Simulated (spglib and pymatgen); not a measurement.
**CsC8: a form to analyse**

Space group P6/mmm (No. 191); a = b = 4.951 Å, c = 6.038 Å, α = β = 90.00°, γ = 120.00°

```
atom  site  symmetry       x       y       z
----  ----  --------  ------  ------  ------
Cs      1b     6/mmm  0.0000  0.0000  0.5000
C       6l       mm2  0.1665  0.3329  0.0000
C       2c      -6m2  0.3333  0.6667  0.0000
```

**Question.** Which reflections appear in the electron diffraction pattern down [010]?

**Answer.** one of each Friedel pair, out to 0.70 1/Å (kinematic intensities, thin crystal, no double diffraction; above 0.5 % of the strongest):

| hkl | g (1/Å) | d (Å) | I (%) |
|---|---|---|---|
| 001 | 0.166 | 6.038 | 8.9 |
| 100 | 0.233 | 4.288 | 21 |
| 101 | 0.286 | 3.496 | 16 |
| 1 0 -1 | 0.286 | 3.496 | 16 |
| 002 | 0.331 | 3.019 | 100 |
| 102 | 0.405 | 2.469 | 9.8 |
| 1 0 -2 | 0.405 | 2.469 | 9.8 |
| 201 | 0.495 | 2.020 | 23 |
| 2 0 -1 | 0.495 | 2.020 | 23 |
| 003 | 0.497 | 2.013 | 3.4 |
| 103 | 0.549 | 1.822 | 5.5 |
| 1 0 -3 | 0.549 | 1.822 | 5.5 |
| 004 | 0.662 | 1.510 | 25 |
| 203 | 0.681 | 1.467 | 11 |
| 2 0 -3 | 0.681 | 1.467 | 11 |
| 300 | 0.700 | 1.429 | 3.2 |

Coordinates from mp-28861 of the Materials Project (computed, not measured). Analysis: spglib and pymatgen, 0.01 Å.
